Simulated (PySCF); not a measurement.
Gas-phase reaction: 2 SiCl3F + SiF4 → 6 F + 3 SiCl2

Computed with PySCF (xtb for GFN2) and rigid-rotor harmonic-oscillator thermochemistry at 1 bar. † marks an energy on the PBE0/def2-TZVP geometry and frequencies; other levels use their own. MP2 and CCSD(T) freeze the core. 6-31G* has spherical d functions here. Open shells (unrestricted): F (multiplicity 2, electronic degeneracy 6); the rest are closed-shell singlets. GFN2 has no spin-polarisation term. Spin-orbit splitting is ignored; it lowers the true energy and changes the entropy of F. B3LYP is the form with VWN-RPA correlation. MP2 isn't extrapolated to the basis-set limit; its ΔH°(298 K) is 3275.9 kJ in def2-SVP and 3512.8 kJ in def2-TZVPP. CCSD(T) isn't extrapolated to the basis-set limit; its ΔH°(298 K) is 3050.8 kJ in def2-SVP and 3289.9 kJ in def2-TZVPP. The harmonic model lacks anharmonicity and excited electronic states, which grow with temperature; levels with a mode under 35 cm⁻¹ are left out.

```csv
level,"ΔE electronic, kJ","ΔH°(298 K), kJ","ΔS°(298 K), J/K","ΔG°(1000 K), kJ"
B3LYP/6-31G*,3224,3189,863,2321
B3LYP/def2-TZVP†,3260,3226,862,2359
BLYP/def2-TZVP†,3242,3208,862,2341
CCSD(T)/def2-TZVPP†,3324,3290,862,2423
GFN2-xTB,2971,2941,831,2107
MP2/def2-SVP†,3310,3276,862,2409
MP2/def2-TZVPP†,3547,3513,862,2646
PBE0/def2-QZVP†,3308,3274,862,2407
PBE0/def2-SVP†,3186,3152,862,2286
PBE0/def2-TZVP,3295,3261,862,2394
LDA/def2-TZVP†,3860,3826,862,2959
```
ΔH° is lowest at GFN2-xTB and highest at LDA/def2-TZVP†. No reference value is set beside these.
